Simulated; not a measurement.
Species: AlF, net charge 1, doublet state. 
Structure (B3LYP-D3(BJ)/def2-TZVP minimum search):
```
Al
F 1 1.6083
```
Charge +1, spin multiplicity 2.

Basis-set convergence of Hartree-Fock and MP2 correlation energies (hartree) with the program. Valence correlation only, unless marked. Open shells are spin-unrestricted. Spin-orbit coupling is left out. Non-relativistic.

```json
[
 {"basis": "aug-cc-pV(D+d)Z", "functions": "55", "E(HF)": "-341.12752", "E(corr, MP2)": "-0.23135"},
 {"basis": "aug-cc-pV(T+d)Z", "functions": "101", "E(HF)": "-341.16196", "E(corr, MP2)": "-0.28973"},
 {"basis": "aug-cc-pV(Q+d)Z", "functions": "169", "E(HF)": "-341.17235", "E(corr, MP2)": "-0.31197"}
]
```

Extrapolating the two largest sets (X = 3 and 4) as X^-3: E(corr) = (64·(-0.31197) - 27·(-0.28973))/37 = -0.3282 Eh, an estimate of the basis-set limit. The largest set recovers 95.1 % of it, the smallest 70.5 %.
